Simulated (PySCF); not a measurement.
Gas-phase reaction: 2 TaCl5 + NH + NH3 → 2 TaCl4NH2 + Cl2

Energies from PySCF, thermal terms from the rigid-rotor harmonic-oscillator model, ideal gas at 1 bar. † marks an energy on the PBE0/def2-TZVP geometry and frequencies. MP2 freezes the core. Open shells (unrestricted): NH (multiplicity 3); the rest are closed-shell singlets. Ta: scalar-relativistic def2 core potential, no spin-orbit coupling. TaCl4NH2: computed as isolated molecules; such fragments, hydroxides, amides, oligomers or adducts are transient or little studied in the gas. MP2 isn't extrapolated to the basis-set limit; its ΔH°(298 K) is -154.2 kJ in def2-SVP and -182.3 kJ in def2-TZVPP. The harmonic model lacks anharmonicity and excited electronic states, which grow with temperature; levels with a mode under 35 cm⁻¹ are left out. Soft modes under 120 cm⁻¹ make the harmonic entropy rough for TaCl5, TaCl4NH2.

ΔH° and ΔS° at 298 K: HF/def2-TZVP† -17 kJ, -140 J/K; MP2/def2-SVP† -154 kJ, -140 J/K; MP2/def2-TZVPP† -182 kJ, -140 J/K.

With the heat capacities included, give log10 K (1 bar) at 500, 800, 1800, 2000, 2500 K from HF/def2-TZVP†, MP2/def2-SVP†, MP2/def2-TZVPP†.


```csv
T (K),HF/def2-TZVP†,MP2/def2-SVP†,MP2/def2-TZVPP†
500,-5.5,8.8,11.7
800,-6.2,2.8,4.6
1800,-6.5,-2.5,-1.7
2000,-6.5,-2.9,-2.2
2500,-6.4,-3.6,-3.0
```
